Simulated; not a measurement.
# CaSiS3 (built on the sites of a database entry of CaSnO3): a soft mode frozen in, part 2 of 2

Aim: this structure of CaSiS3 (built on the sites of a database entry of CaSnO3) is to be tested for unstable modes, and one is followed downhill.

DFT LDA, scalar-relativistic, plane waves, PAW.

So far, highest frequency on the path or at a solved wavevector (cm⁻¹): step 2 (phonons on a q mesh) 476. Also lowest frequency on the path (cm⁻¹): step 2 -239.

The structure was built from a prototype and need not be the compound's stable phase.

## Step 5: Energy along the mode, all amplitudes (two of the runs are shown above)

An imaginary frequency means negative curvature, so the energy should fall and then rise again as anharmonic terms take over.

Numbers from this step:

| Quantity | Value |
| --- | --- |
| depth at the lowest point sampled | 269.4 meV/atom |
| largest atomic shift at that point | 0.6 Å |

Table of energy from the parent by largest atomic shift:

| largest atomic shift (Å) | energy from the parent (meV/atom) |
| --- | --- |
| 0.000 | 0 |
| 0.040 | -1.39 |
| 0.080 | -5.55 |
| 0.140 | -16.9 |
| 0.220 | -41.0 |
| 0.320 | -84.8 |
| 0.450 | -161 |
| 0.600 | -269 |

Displacement at unit largest shift by atom:

| atom | x (Å) | y (Å) | z (Å) | size |
| --- | --- | --- | --- | --- |
| Ca1 | 0.000 | 0.000 | 0.000 | 0.000 |
| Ca2 | 0.000 | 0.000 | 0.000 | 0.000 |
| Si3 | 0.000 | -0.707 | 0.707 | 1.000 |
| Si4 | 0.000 | 0.707 | -0.707 | 1.000 |
| S5 | 0.000 | -0.311 | 0.311 | 0.440 |
| S6 | 0.000 | 0.311 | -0.311 | 0.440 |
| S7 | -0.311 | 0.000 | 0.000 | 0.311 |
| S8 | 0.311 | 0.000 | 0.000 | 0.311 |
| S9 | 0.311 | 0.000 | 0.000 | 0.311 |
| S10 | -0.311 | 0.000 | 0.000 | 0.311 |

The lowest of the steps tried is the last one, at 0.6 Å, 269 meV/atom below the parent; the bottom of the well need not coincide with a step.

## Step 6: Relaxation from the frozen mode

Starting from the lowest point found, all atoms and the cell are let go, so that strain and other modes of the same symmetry can join in.

File input.yaml:

```yaml
crystal:
  lattice:
    - [4.9888460449, 4.9888460449, 0.0]
    - [4.9888460449, 0.0, 4.9888460449]
    - [4.9888460449, 0.0, -4.9888460449]
  atoms:
    - { symbol: Ca, position: [0.5, 0.25, 0.75] }
    - { symbol: Ca, position: [0.5, 0.75, 0.25] }
    - { symbol: Si, position: [-0.0850425258, 0.0850425258, 0.0] }
    - { symbol: Si, position: [0.0850425258, 0.4149574742, 0.5] }
    - { symbol: S, position: [0.4626499628, 0.0373500372, 0.5] }
    - { symbol: S, position: [0.5373500372, 0.4626499628, 0.0] }
    - { symbol: S, position: [0.0, 0.4813249814, -0.0186750186] }
    - { symbol: S, position: [0.0, 0.0186750186, 0.5186750186] }
    - { symbol: S, position: [0.5, 0.0186750186, 0.0186750186] }
    - { symbol: S, position: [0.5, 0.4813249814, 0.4813249814] }
kpoints:
  mp_grid: { grid: [6, 6, 6] }
hamiltonian:
  xc: lda
scf:
  occupations: { method: methfessel_paxton, width: 0.15 }
output:
  forces: true
  stress: true
  eigenvalues: true
relax:
  adjacent_minimum: "off"
  f_tol: 0.002
  max_steps: 120
  cell: { stress_tol: 0.03 }
```

Started as:

```sh
dft run input.yaml --threads 4 --pin off --max-ram 7168MiB --backend cpu --events-out ev --progress --plain --runs-dir out
```

Numbers of over 12 decimals in the logs are rounded to 6 here.

Output:

```text
[...]
Crystal: 10 atoms, lattice volume = 248.331 Å³
Basis set: ecut = 420 eV, 4909 PW (Γ)
Bands: 42, of which v1, the nominal top of the filled ones, is band 32 counted from 1 (31 counted from 0)
Symmetry: 8 space group operations
[...]
k-points: 46 of 216
[...]
SCF iter   1: F=—  HF=-9978.205502 eV  |F-HF|=—  |Δ(HF+E_count)|=         —  Δρ=5.39e-3  dr2=7.71e-2  ethr=1.77e-3  ⟨swp⟩=10.6  Hψ=9778  notcnv=0
[...]
SCF iter   8: F=-9978.185215 eV  HF=-9978.185215 eV  |F-HF|=1.78e-8  |Δ(HF+E_count)|=   4.70e-8  S|Δr|=    0.00e0  Δρ=2.36e-6  dr2=2.67e-8  ethr=1.56e-10  ⟨swp⟩=10.0  Hψ=7778  notcnv=0
SCF 1 converged in 8 iterations: F = -9978.185215 eV  dr2 = 2.67e-8
[...]
relax step   1: F+E_penalty+E_count = -9978.18521523 eV  Δ(F+E_penalty+E_count) = +0.000e0 eV  max|allowed force component| = 1.804e0 eV/Å  Δτ_max = 0.0000 Å  P = +0.665 GPa  Ω = 248.331 Å³  (8 SCF iters, dr2 threshold 1.00e-7 eV, accepted)
Crystal: 10 atoms, lattice volume = 253.718 Å³
Basis set: ecut = 420 eV, 4957 PW (Γ)
[...]
SCF iter   8: F=-9979.862492 eV  HF=-9979.862493 eV  |F-HF|=4.02e-7  |Δ(HF+E_count)|=   1.28e-6  S|Δr|=    0.00e0  Δρ=1.27e-5  dr2=5.70e-7  ethr=1.56e-9  ⟨swp⟩=8.7  Hψ=8737  notcnv=0
SCF 2 converged in 8 iterations: F = -9979.862492 eV  dr2 = 5.70e-7
relax step   2: F+E_penalty+E_count = -9979.86249223 eV  Δ(F+E_penalty+E_count) = -1.677e0 eV  max|allowed force component| = 1.695e0 eV/Å  Δτ_max = 0.1947 Å  P = +0.719 GPa  Ω = 253.718 Å³  energy of the carried Pulay correction = -3.141e-4 eV  (8 SCF iters, dr2 threshold 1.00e-6 eV, accepted)
Crystal: 10 atoms, lattice volume = 261.510 Å³
Basis set: ecut = 420 eV, 5057 PW (Γ)
[...]
SCF iter   9: F=-9981.598925 eV  HF=-9981.598925 eV  |F-HF|=5.04e-8  |Δ(HF+E_count)|=   6.29e-7  S|Δr|=    0.00e0  Δρ=4.86e-6  dr2=7.72e-8  ethr=1.56e-9  ⟨swp⟩=10.3  Hψ=8756  notcnv=0
SCF 3 converged in 9 iterations: F = -9981.598925 eV  dr2 = 7.72e-8
[...]
relax step   3: F+E_penalty+E_count = -9981.59892489 eV  Δ(F+E_penalty+E_count) = -1.736e0 eV  max|allowed force component| = 1.220e0 eV/Å  Δτ_max = 0.1946 Å  P = +0.828 GPa  Ω = 261.510 Å³  energy of the carried Pulay correction = -7.566e-4 eV  (9 SCF iters, dr2 threshold 1.00e-6 eV, accepted)
[... from here on, the SCF cycles and remarks between the steps are left out ...]
relax step   4: F+E_penalty+E_count = -9983.02431893 eV  Δ(F+E_penalty+E_count) = -1.425e0 eV  max|allowed force component| = 1.264e0 eV/Å  Δτ_max = 0.1916 Å  P = +1.979 GPa  Ω = 267.562 Å³  energy of the carried Pulay correction = -1.091e-3 eV  (9 SCF iters, dr2 threshold 1.00e-6 eV, accepted)
relax step   5: F+E_penalty+E_count = -9984.88649862 eV  Δ(F+E_penalty+E_count) = -1.862e0 eV  max|allowed force component| = 1.776e0 eV/Å  Δτ_max = 0.1963 Å  P = +1.811 GPa  Ω = 272.787 Å³  energy of the carried Pulay correction = -1.374e-3 eV  (8 SCF iters, dr2 threshold 1.00e-6 eV, accepted)
relax step   6: F+E_penalty+E_count = -9986.49086093 eV  Δ(F+E_penalty+E_count) = -1.604e0 eV  max|allowed force component| = 1.689e0 eV/Å  Δτ_max = 0.1963 Å  P = +1.863 GPa  Ω = 277.010 Å³  energy of the carried Pulay correction = -1.598e-3 eV  (8 SCF iters, dr2 threshold 1.00e-6 eV, accepted)
relax step   7: F+E_penalty+E_count = -9988.01182849 eV  Δ(F+E_penalty+E_count) = -1.521e0 eV  max|allowed force component| = 1.111e0 eV/Å  Δτ_max = 0.1948 Å  P = -0.275 GPa  Ω = 279.107 Å³  energy of the carried Pulay correction = -1.708e-3 eV  (8 SCF iters, dr2 threshold 1.00e-6 eV, accepted)
relax step   8: F+E_penalty+E_count = -9989.32379425 eV  Δ(F+E_penalty+E_count) = -1.312e0 eV  max|allowed force component| = 6.383e-1 eV/Å  Δτ_max = 0.1950 Å  P = -0.783 GPa  Ω = 277.017 Å³  energy of the carried Pulay correction = -1.598e-3 eV  (7 SCF iters, dr2 threshold 1.00e-6 eV, accepted)
relax step   9: F+E_penalty+E_count = -9989.98814825 eV  Δ(F+E_penalty+E_count) = -6.644e-1 eV  max|allowed force component| = 3.325e-1 eV/Å  Δτ_max = 0.1983 Å  P = +0.148 GPa  Ω = 273.131 Å³  energy of the carried Pulay correction = -1.392e-3 eV  (7 SCF iters, dr2 threshold 1.00e-6 eV, accepted)
relax step  10: F+E_penalty+E_count = -9990.03136699 eV  Δ(F+E_penalty+E_count) = -4.322e-2 eV  max|allowed force component| = 3.520e-1 eV/Å  Δτ_max = 0.0168 Å  P = -0.143 GPa  Ω = 276.483 Å³  energy of the carried Pulay correction = -1.570e-3 eV  (6 SCF iters, dr2 threshold 1.00e-6 eV, accepted)
relax step  11: F+E_penalty+E_count = -9990.05854602 eV  Δ(F+E_penalty+E_count) = -2.718e-2 eV  max|allowed force component| = 1.072e-1 eV/Å  Δτ_max = 0.0304 Å  P = -0.150 GPa  Ω = 278.006 Å³  energy of the carried Pulay correction = -1.650e-3 eV  (6 SCF iters, dr2 threshold 1.00e-6 eV, accepted)
relax step  12: F+E_penalty+E_count = -9990.06262523 eV  Δ(F+E_penalty+E_count) = -4.079e-3 eV  max|allowed force component| = 3.049e-2 eV/Å  Δτ_max = 0.0231 Å  P = -0.054 GPa  Ω = 278.486 Å³  energy of the carried Pulay correction = -1.675e-3 eV  (5 SCF iters, dr2 threshold 7.19e-7 eV, accepted)
relax step  13: F+E_penalty+E_count = -9990.06379441 eV  Δ(F+E_penalty+E_count) = -1.169e-3 eV  max|allowed force component| = 5.831e-3 eV/Å  Δτ_max = 0.0092 Å  P = +0.029 GPa  Ω = 278.626 Å³  energy of the carried Pulay correction = -1.683e-3 eV  (5 SCF iters, dr2 threshold 3.25e-7 eV, accepted)
relax step  14: F+E_penalty+E_count = -9990.06402941 eV  Δ(F+E_penalty+E_count) = -2.350e-4 eV  max|allowed force component| = 1.390e-3 eV/Å  Δτ_max = 0.0018 Å  P = +0.009 GPa  Ω = 278.688 Å³  energy of the carried Pulay correction = -1.686e-3 eV  (4 SCF iters, dr2 threshold 5.05e-8 eV, accepted)
relax step  15: F+E_penalty+E_count = -9990.09506668 eV  Δ(F+E_penalty+E_count) = -3.104e-2 eV  max|allowed force component| = 4.351e-3 eV/Å  Δτ_max = 0.0000 Å  P = +0.150 GPa  Ω = 278.688 Å³  stress off target by 3.35e-1 GPa  SCF on the basis re-selected at this cell (its energy is not comparable with the rows above)  (7 SCF iters)
relax step  16: F+E_penalty+E_count = -9990.09819116 eV  Δ(F+E_penalty+E_count) = -3.124e-3 eV  max|allowed force component| = 7.552e-3 eV/Å  Δτ_max = 0.0183 Å  P = +0.042 GPa  Ω = 280.863 Å³  energy of the carried Pulay correction = -1.607e-4 eV  (6 SCF iters, dr2 threshold 2.81e-7 eV, accepted)
relax step  17: F+E_penalty+E_count = -9990.09843070 eV  Δ(F+E_penalty+E_count) = -2.395e-4 eV  max|allowed force component| = 1.241e-3 eV/Å  Δτ_max = 0.0073 Å  P = +0.004 GPa  Ω = 281.659 Å³  energy of the carried Pulay correction = -2.227e-4 eV  (6 SCF iters, dr2 threshold 2.65e-8 eV, accepted)
[...]
SCF iter   6: F=-9990.098673 eV  HF=-9990.098673 eV  |F-HF|=3.64e-12  |Δ(HF+E_count)|=  1.06e-10  S|Δr|=    0.00e0  Δρ=2.13e-8  dr2=2.15e-12  ethr=1.00e-12  ⟨swp⟩=8.4  Hψ=8591  notcnv=0
SCF 18 converged in 6 iterations: F = -9990.098673 eV  dr2 = 2.15e-12
relax step  18: F+E_penalty+E_count = -9990.09867307 eV  Δ(F+E_penalty+E_count) = -2.424e-4 eV  max|allowed force component| = 1.208e-3 eV/Å  Δτ_max = 0.0000 Å  P = +0.004 GPa  Ω = 281.659 Å³  stress off target by 8.07e-3 GPa  SCF on the basis re-selected at this cell (its energy is not comparable with the rows above)  (6 SCF iters)
[...]
SCF converged after 6 iterations
[...]
Free energy (F): -9990.098673 eV
[...]
Internal energy: -9990.098687 eV  (E = F + TS)
E sigma→0 (E₀):  -9990.098677 eV
Entropy (-TS):   0.000014 eV (0.001 meV/atom)
Fermi energy:    3.368664 eV
Step filling:    the computed levels leave a gap of 0.7901 eV = 5.3 smearing widths at the electron count; against every level under it full and every level over it empty, smearing changes F+E_penalty+E_count by +8.67e-4 meV and its σ→0 estimate by -2.65e-3 meV
[...]
--- Forces (eV/Å), atoms counted from 1 ---
  atom   1  Ca     0.00000000    -0.00000000     0.00000000
  atom   2  Ca     0.00000000    -0.00000000     0.00000000
  atom   3  Si    -0.00000000     0.00120793    -0.00120793
  atom   4  Si     0.00000000    -0.00120793     0.00120793
  atom   5  S     -0.00000000     0.00036667    -0.00036667
  atom   6  S      0.00000000    -0.00036667     0.00036667
  atom   7  S      0.00006253     0.00000000     0.00000000
  atom   8  S     -0.00006253    -0.00000000    -0.00000000
  atom   9  S     -0.00006253     0.00000000     0.00000000
  atom  10  S      0.00006253    -0.00000000    -0.00000000
  max |Σ_I F_I| component: 1.52e-18 eV/Å
--- Stress (GPa, compression-positive) ---
       -0.000535      -0.000000      -0.000000
       -0.000000       0.006388       0.001678
       -0.000000       0.001678       0.006388
  P = ⅓ Tr σ = 0.0041 GPa (0.041 kbar)
--- Band table (eV; the first three rows and the last of 46) ---
  k-point 0: bands = [... 28 lower, 1.8296, 1.8621, 2.7917, 2.9948, 4.1165, 5.1468, 5.4833, 5.8456, ... 6 higher]
  k-point 1: bands = [... 28 lower, 1.7533, 1.9358, 2.4030, 2.8630, 4.2950, 5.5476, 5.7918, 6.0743, ... 6 higher]
  k-point 2: bands = [... 28 lower, 1.5604, 1.8649, 2.1172, 2.5909, 4.7982, 5.7443, 6.4100, 6.5462, ... 6 higher]
  k-point 45: bands = [... 28 lower, 1.8909, 2.1914, 2.6251, 2.6858, 3.7942, 5.4448, 5.6989, 6.7081, ... 6 higher]
--- Relaxed structure (16 steps of the walk, 16 accepted, 2 SCFs on fresh bases) ---
  F+E_penalty+E_count = -9990.09867307 eV   max|allowed force component| = 1.208e-3 eV/Å   (the final SCF, on the basis selected at the relaxed cell)
  cell:  # Å, volume = 281.6592 Å³
    - [5.270582, 5.225752, -0.767172]
    - [5.270582, -0.767172, 5.225752]
    - [5.270582, 0.767172, -5.225752]
  atoms:
    - { symbol: Ca, position: [0.500000, 0.250000, 0.75] }
    - { symbol: Ca, position: [0.5, 0.75, 0.25] }
    - { symbol: Si, position: [-0.298289, 0.298289, 0.0] }
    - { symbol: Si, position: [0.298289, 0.201711, 0.5] }
    - { symbol: S, position: [0.549528, -0.049528, 0.5] }
    - { symbol: S, position: [0.450472, 0.549528, -5.551115123125783e-17] }
    - { symbol: S, position: [0.0, 0.398080, -0.101920] }
    - { symbol: S, position: [0.0, 0.101920, 0.601920] }
    - { symbol: S, position: [0.5, 0.101920, 0.101920] }
    - { symbol: S, position: [0.5, 0.398080, 0.398080] }
```

Elapsed: 2.2 min, on 4 threads of Arm Neoverse V2, shared host; peak memory 0.89 GiB.

Relaxation path:

| step | energy less that of the first step (eV) | largest force component (eV/Å) | pressure (GPa) | volume (Å³) |
| --- | --- | --- | --- | --- |
| 1 | 0.0000 | 1.8044 | 0.67 | 248.33 |
| 2 | -1.6773 | 1.6954 | 0.72 | 253.72 |
| 3 | -3.4137 | 1.2198 | 0.83 | 261.51 |
| 4 | -4.8391 | 1.2641 | 1.98 | 267.56 |
| 5 | -6.7013 | 1.7761 | 1.81 | 272.79 |
| 6 | -8.3056 | 1.6887 | 1.86 | 277.01 |
| 7 | -9.8266 | 1.1109 | -0.27 | 279.11 |
| 8 | -11.1386 | 0.6383 | -0.78 | 277.02 |
| 9 | -11.8029 | 0.3325 | 0.15 | 273.13 |
| 10 | -11.8462 | 0.3520 | -0.14 | 276.48 |
| 11 | -11.8733 | 0.1072 | -0.15 | 278.01 |
| 12 | -11.8774 | 0.0305 | -0.05 | 278.49 |
| 13 | -11.8786 | 0.0058 | 0.03 | 278.63 |
| 14 | -11.8788 | 0.0014 | 0.01 | 278.69 |
| 15* | -11.9099 | 0.0044 | 0.15 | 278.69 |
| 16 | -11.9130 | 0.0076 | 0.04 | 280.86 |
| 17 | -11.9132 | 0.0012 | 0.00 | 281.66 |
| 18* | -11.9135 | 0.0012 | 0.00 | 281.66 |

Relaxation steps marked * repeat the geometry before them on a plane-wave basis chosen anew for their cell, so energy and pressure can jump there.

Forces are held to the 8 operations that the run works with; a distortion that breaks them can't arise in this run.

| cell as run | before | after | change |
| --- | --- | --- | --- |
| a (Å) | 7.055 | 7.462 | +5.8 % |
| b (Å) | 7.055 | 7.462 | +5.8 % |
| c (Å) | 7.055 | 7.462 | +5.8 % |
| α (°) | 90.00 | 90.12 | +0.1 % |
| β (°) | 60.00 | 49.99 | -16.7 % |
| γ (°) | 60.00 | 69.21 | +15.4 % |
| volume (Å³/atom) | 24.83 | 28.17 | +13.4 % |

The atoms that moved most (Å, as changes of fractional coordinates times the final cell):

| atom | dx | dy | dz | length |
| --- | --- | --- | --- | --- |
| Si3 | 0.000 | -1.278 | 1.278 | 1.807 |
| Si4 | 0.000 | 1.278 | -1.278 | 1.807 |
| S8 | 0.877 | 0.000 | 0.000 | 0.877 |
| S7 | -0.877 | 0.000 | 0.000 | 0.877 |
| S9 | 0.877 | 0.000 | 0.000 | 0.877 |
| S10 | -0.877 | 0.000 | 0.000 | 0.877 |
| S6 | 0.000 | -0.521 | 0.521 | 0.736 |
| S5 | 0.000 | 0.521 | -0.521 | 0.736 |

Final coordinates:

```cif
data_structure
_symmetry_space_group_name_H-M 'P 1'
_symmetry_Int_Tables_number 1
_cell_length_a 7.4616
_cell_length_b 7.4616
_cell_length_c 7.4616
_cell_angle_alpha 90.121
_cell_angle_beta 49.988
_cell_angle_gamma 69.211
_cell_volume 281.66
loop_
_atom_site_label
_atom_site_type_symbol
_atom_site_fract_x
_atom_site_fract_y
_atom_site_fract_z
_atom_site_occupancy
Ca1 Ca 0.50000 0.25000 0.75000 1
Ca2 Ca 0.50000 0.75000 0.25000 1
Si3 Si 0.70171 0.29829 0.00000 1
Si4 Si 0.29829 0.20171 0.50000 1
S5 S 0.54953 0.95047 0.50000 1
S6 S 0.45047 0.54953 0.00000 1
S7 S 0.00000 0.39808 0.89808 1
S8 S 0.00000 0.10192 0.60192 1
S9 S 0.50000 0.10192 0.10192 1
S10 S 0.50000 0.39808 0.39808 1
```

This step gave:

```yaml
pressure: 0.004080 GPa
volume_per_atom: 28.17 Å³
gap_on_the_k_mesh: 0.7901 eV
```

The distorted start has space group Imma; the relaxation ends in Imma.

## Step 7: Summary of results

```json
{
 "unstable mode of the parent": "q = (-0.5, -0.5, -0.5), 239i cm⁻¹",
 "depth at the lowest point sampled": "269 meV/atom",
 "largest atomic shift at that point": "0.6 Å",
 "space group reached (within 0.01 Å)": "Imma",
 "energy gained over the parent (first relaxation, on the mesh of the frozen mode)": "1461 meV/atom",
 "volume per atom, phase reached": "28.2 Å³",
 "gap on the k-mesh, phase reached": "0.790 eV"
}
```

Along this mode the structure falls into Imma, 1461 meV/atom below the parent. At the parent's cell the well is 269.4 meV/atom deep on the steps tried, with its lowest point at a shift of 0.6 Å. That is the last step tried, so the steps alone don't bracket the bottom of the well. Relaxing atoms and cell changes the gain by +1191.73 meV/atom against the lowest step (energies at zero smearing). Most of the total comes from this relaxation. The modes of the phase reached were not computed on this path. Of the 6 patterns followed to their end from this parent, this one reaches the lowest energy. Each path keeps the symmetry of its pattern, so a lower phase may lie along a pattern not tried. With no gap, or one that is small against the smearing, the frequencies hang on the k mesh and the smearing, most of all near Kohn anomalies. The volume moved by more than a tenth on the k mesh of the start, so the energy gain is rough. A phonon run warned that its eigensolver left some bands unconverged in a pass. The starting cell was built on a prototype and not taken from a measurement, so the phase need not exist.

[Logs are printed without paths, hosts, clocks, repeated set-up lines and the standing remarks that a program may print on its own settings, such as how far it seeks lower states.]

[Hosts, paths, dates, database ids (printed as entryN), source tags and the programs' standing remarks are cut or masked in the printed files.]
